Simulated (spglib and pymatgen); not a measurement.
## Er$_{3}$Sc$_{2}$S$_{7}$: one structure

Space group C2/m (No. 12); a = 12.356 Å, b = 3.701 Å, c = 11.302 Å, α = 90.00°, β = 104.86°, γ = 90.00°

| atom | site | symmetry | x | y | z |
|---|---|---|---|---|---|
| Er | 4i | m | 0.1972 | 0.5000 | 0.3020 |
| Er | 2c | 2/m | 0.5000 | 0.5000 | 0.5000 |
| Sc | 4i | m | 0.3891 | 0.5000 | 0.0721 |
| S | 4i | m | 0.3391 | 0.0000 | 0.4467 |
| S | 4i | m | 0.2626 | 0.0000 | 0.1398 |
| S | 4i | m | 0.0351 | 0.0000 | 0.2786 |
| S | 2b | 2/m | 0.0000 | 0.5000 | 0.0000 |

Question: Which lines does a powder of this crystal give with Cu Kα radiation (λ = 1.54184 Å)?

Answer: Simulated powder pattern, Cu Kα, λ = 1.54184 Å (kinematic, ideal powder, no thermal factors, no anomalous dispersion; the 30 strongest lines at most, above 1 %, up to 2θ = 90°):

| 2θ (°) | I/Imax (%) | hkl |
|---|---|---|
| 8.09 | 100 | (001) |
| 18.67 | 22 | (201) |
| 19.00 | 14 | (-2 0 2) |
| 24.75 | 72 | (202) |
| 25.17 | 68 | (-2 0 3) |
| 25.90 | 48 | (-1 1 1) |
| 28.91 | 28 | (-4 0 1) |
| 29.03 | 41 | (-1 1 2) |
| 32.36 | 24 | (-2 0 4) |
| 32.62 | 18 | (-3 1 1) |
| 33.05 | 64 | (310) |
| 34.27 | 31 | (-3 1 2) |
| 35.49 | 57 | (311) |
| 36.75 | 31 | (113) |
| 40.16 | 13 | (-1 1 4) |
| 41.32 | 24 | (005) |
| 42.70 | 20 | (-3 1 4) |
| 43.38 | 38 | (114) |
| 44.62 | 17 | (-5 1 2) |
| 46.74 | 25 | (-5 1 3) |
| 48.55 | 20 | (601) |
| 48.75 | 19 | (-3 1 5) |
| 49.24 | 27 | (020) |
| 49.25 | 22 | (-6 0 4) |
| 50.76 | 14 | (404)+(115) |
| 55.87 | 16 | (222) |
| 56.09 | 16 | (-2 2 3) |
| 58.73 | 13 | (315) |
| 71.65 | 12 | (621) |
| 72.20 | 14 | (-6 2 4) |

Structure: Materials Project mp-1225608, relaxed with DFT. Analysis: spglib and pymatgen, 0.01 Å.
